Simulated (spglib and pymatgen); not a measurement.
## BaNiS2: one structure

Space group P4/nmm, origin choice 1 (No. 129); a = 4.4209 Å, b = 4.4209 Å, c = 8.9726 Å, α = 90.00°, β = 90.00°, γ = 90.00°

| atom | site | symmetry | x | y | z |
|---|---|---|---|---|---|
| Ba | 2c | 4mm | 0.0000 | 0.5000 | 0.1978 |
| Ni | 2c | 4mm | 0.5000 | 0.0000 | 0.4149 |
| S | 2b | -4m2 | 0.5000 | 0.5000 | 0.5000 |
| S | 2c | 4mm | 0.5000 | 0.0000 | 0.1576 |

Task: Which reflections appear in the electron diffraction pattern down [1 -1 0]?

Result: one of each Friedel pair, out to 0.64 1/Å (kinematic intensities, thin crystal, no double diffraction; above 0.5 % of the strongest):

```csv
hkl,g (1/Å),d (Å),I (%)
001,0.111,8.973,3.6
002,0.223,4.486,7.7
110,0.320,3.126,88
003,0.334,2.991,100
111,0.339,2.952,11
1 1 -1,0.339,2.952,11
112,0.390,2.565,37
1 1 -2,0.390,2.565,37
113,0.463,2.161,13
1 1 -3,0.463,2.161,13
114,0.549,1.822,7.6
1 1 -4,0.549,1.822,7.6
005,0.557,1.795,19
220,0.640,1.563,58
115,0.643,1.556,41
1 1 -5,0.643,1.556,41
```

Structure: Materials Project mp-7486, relaxed with DFT. By spglib and pymatgen, symprec 0.01 Å.
